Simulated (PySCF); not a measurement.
Gas-phase reaction: InH3 + C3H4 (propyne) + 2 H ⇌ In(CH3)3

Energies from PySCF, thermal terms from the rigid-rotor harmonic-oscillator model, ideal gas at 1 bar. † marks an energy on the PBE0/def2-TZVP geometry and frequencies; other levels use their own. Open shells (unrestricted): H (multiplicity 2); the rest are closed-shell singlets. B3LYP is the form with VWN-RPA correlation. In: scalar-relativistic def2 core potential, no spin-orbit coupling. InH3: computed as isolated molecules; such fragments, hydroxides, amides, oligomers or adducts are transient or little studied in the gas.

B3LYP/def2-TZVP† gives ΔH°(298 K) = -719 kJ.

Question: What do r2SCAN/def2-TZVP†, BLYP/def2-TZVP†, PBE0/def2-TZVP give?

Answer: r2SCAN/def2-TZVP†: -744 kJ; BLYP/def2-TZVP†: -695 kJ; PBE0/def2-TZVP: -739 kJ. For scale, ΔH°(298 K) is -719 kJ at this level, -739 kJ at ωB97M-V/def2-TZVP†, and runs from -808 to -581 kJ over the 15 levels computed.
